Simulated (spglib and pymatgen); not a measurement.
Space group P3₁21 (No. 152); a = 6.437 Å, b = 6.437 Å, c = 15.831 Å, α = 90.00°, β = 90.00°, γ = 120.00°

```json
[
 {"atom": "Ba", "site": "3b", "symmetry": ".2.", "x": "0.4264", "y": "0.4264", "z": "0.5000"},
 {"atom": "Cu", "site": "6c", "symmetry": "1", "x": "0.4338", "y": "0.3698", "z": "0.2548"},
 {"atom": "Sn", "site": "3a", "symmetry": ".2.", "x": "0.2950", "y": "0.2950", "z": "0.0000"},
 {"atom": "S", "site": "6c", "symmetry": "1", "x": "0.1133", "y": "0.3481", "z": "0.3308"},
 {"atom": "S", "site": "6c", "symmetry": "1", "x": "0.5009", "y": "0.0604", "z": "0.2131"}
]
```

Task: List the spots of the zero-order Laue zone for the beam along [211].

Result: one of each Friedel pair, out to 0.66 1/Å (kinematic intensities, thin crystal, no double diffraction; above 0.5 % of the strongest):

```
hkl      g (1/Å)  d (Å)  I (%)
-------  -------  -----  -----
1 -1 -1    0.190  5.258    5.1
0 1 -1     0.190  5.258    5.1
1 0 -2     0.219  4.558    1.1
1 -2 0     0.311  3.218    100
2 -1 -3    0.364  2.748    1.1
1 1 -3     0.364  2.748    1.1
2 0 -4     0.439  2.279    8.3
2 -3 -1    0.479  2.088    6.0
1 -3 1     0.479  2.088    6.0
3 -2 -4    0.538  1.860    6.1
1 2 -4     0.538  1.860    6.1
3 -1 -5    0.570  1.754     20
2 1 -5     0.570  1.754     20
2 -4 0     0.621  1.609    6.5
3 0 -6     0.658  1.519    0.7
```

Structure: Materials Project mp-17954, relaxed with DFT. Analysis: spglib and pymatgen, 0.01 Å.
